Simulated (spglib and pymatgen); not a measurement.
An unreduced description of a crystal follows.

```
LuInRh
1.0
    6.86979    -4.16746     0.00000
    0.00000     0.00000    -8.47773
    6.86979     0.00000     8.47773
In Lu Rh
4 4 4
Direct
  0.17075   0.30516   0.31488
  0.17075   0.18710   0.81488
  0.67075   0.52106   0.03078
  0.67075   0.40300   0.53078
  0.17075   0.81649   0.21096
  0.67075   0.24023   0.13470
  0.17075   0.46793   0.71096
  0.67075   0.89167   0.63470
  0.67075   0.99489   0.43035
  0.67075   0.72831   0.93035
  0.17075   0.97985   0.91531
  0.17075   0.71327   0.41531
```

Problem. Determine the space group and list the independent atoms.

Solution. Orthorhombic, point group mmm, Pearson symbol oP12; the primitive cell holds 12 atoms. Sites, in one of the equivalent choices of origin:

Space group Pnma (No. 62); a = 6.870 Å, b = 4.167 Å, c = 8.478 Å, α = β = γ = 90.00°

```tsv
atom	site	symmetry	x	y	z
Lu	4c	.m.	0.0381	0.2500	0.1743
In	4c	.m.	0.1421	0.2500	0.5590
Rh	4c	.m.	0.2425	0.2500	0.8667
```

Coordinates from mp-11101 of the Materials Project (computed, not measured). By spglib and pymatgen, symprec 0.01 Å.
